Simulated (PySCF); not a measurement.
Gas-phase reaction: SiH3 = SiH + 2 H

Energies from PySCF, thermal terms from the rigid-rotor harmonic-oscillator model, ideal gas at 1 bar. 'Table' is the NASA 1993 thermochemical table (part measured, part estimated). After a fit of one offset per element over all species, the range-separated, M06-2X, PBE0/def2-QZVP and CCSD(T)/def2-TZVPP enthalpies, where run, lie to one side of the table for SiH3 (-20 kJ/mol): a fault of the table's entry, another state or a shared error of the levels is possible; this was not checked at source. † marks an energy on the PBE0/def2-TZVP geometry and frequencies; other levels use their own. MP2 freezes the core. 6-31G* has spherical d functions here. Open shells (unrestricted): SiH3 (multiplicity 2), SiH (multiplicity 2), H (multiplicity 2). Spin-orbit splitting is ignored; it lowers the true energy and changes the entropy of SiH. MP2 isn't extrapolated to the basis-set limit. The table's entry may be an old estimate for SiH3, SiH (not checked at source).

```json
[
 {"level": "table", "ΔH°(298 K), kJ": "603.3"},
 {"level": "BLYP/def2-TZVP†", "ΔH°(298 K), kJ": "(withheld)"},
 {"level": "HF/6-31G*", "ΔH°(298 K), kJ": "(withheld)"},
 {"level": "MP2/def2-TZVPP†", "ΔH°(298 K), kJ": "598.0"},
 {"level": "LDA/def2-TZVP†", "ΔH°(298 K), kJ": "663.5"},
 {"level": "ωB97X-V/def2-TZVP†", "ΔH°(298 K), kJ": "(withheld)"}
]
```

Question: What belongs in the gaps?

Answer: 
- BLYP/def2-TZVP†, ΔH°(298 K), kJ: 595.9
- HF/6-31G*, ΔH°(298 K), kJ: 487.9
- ωB97X-V/def2-TZVP†, ΔH°(298 K), kJ: 614.8
